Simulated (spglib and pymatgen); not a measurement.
```cif
data_Hf64Mn32
_chemical_formula_sum 'Hf64 Mn32'
_space_group_name_H-M_alt 'Fd-3m :1'
_space_group_IT_number 227
_space_group_name_Hall 'F 4d 2 3 -1d'
_cell_length_a 12.16650
_cell_length_b 12.16650
_cell_length_c 12.16650
_cell_angle_alpha 90.000
_cell_angle_beta 90.000
_cell_angle_gamma 90.000
loop_
_atom_site_label
_atom_site_type_symbol
_atom_site_symmetry_multiplicity
_atom_site_Wyckoff_symbol
_atom_site_fract_x
_atom_site_fract_y
_atom_site_fract_z
_atom_site_occupancy
Hf1 Hf 16 d 0.62500 0.62500 0.62500 1
Hf2 Hf 48 f 0.00000 0.00000 0.19003 1
Mn1 Mn 32 e 0.41274 0.41274 0.41274 1
```

Q: List the strongest reflections for Co Kα radiation (λ = 1.79026 Å).

A: Simulated powder pattern, Co Kα, λ = 1.79026 Å (kinematic, ideal powder, no thermal factors, no anomalous dispersion; the 30 strongest lines at most, above 1 %, up to 2θ = 90°):

| 2θ (°) | I/Imax (%) | hkl |
|---|---|---|
| 24.02 | 4.7 | (220) |
| 28.25 | 4.9 | (311) |
| 29.53 | 5.5 | (222) |
| 34.23 | 4.6 | (400) |
| 37.41 | 51 | (331) |
| 42.25 | 48 | (422) |
| 44.95 | 100 | (511)+(333) |
| 49.19 | 40 | (440) |
| 51.60 | 2.6 | (531) |
| 52.39 | 1.6 | (442) |
| 55.46 | 4.3 | (620) |
| 58.42 | 7.9 | (622) |
| 61.29 | 2.3 | (444) |
| 63.39 | 5.1 | (551)+(711) |
| 68.82 | 9.5 | (553)+(731) |
| 72.11 | 4.2 | (800) |
| 74.06 | 16 | (733) |
| 77.26 | 43 | (822)+(660) |
| 79.16 | 17 | (555)+(751) |
| 79.79 | 3.8 | (662) |
| 82.30 | 2.5 | (840) |
| 84.18 | 5.8 | (753)+(911) |
| 87.29 | 3.4 | (664) |

The structure is the DFT-relaxed one (GGA, GGA+U or r2SCAN) of Materials Project entry mp-1192157. Worked out with spglib and pymatgen to 0.01 Å.
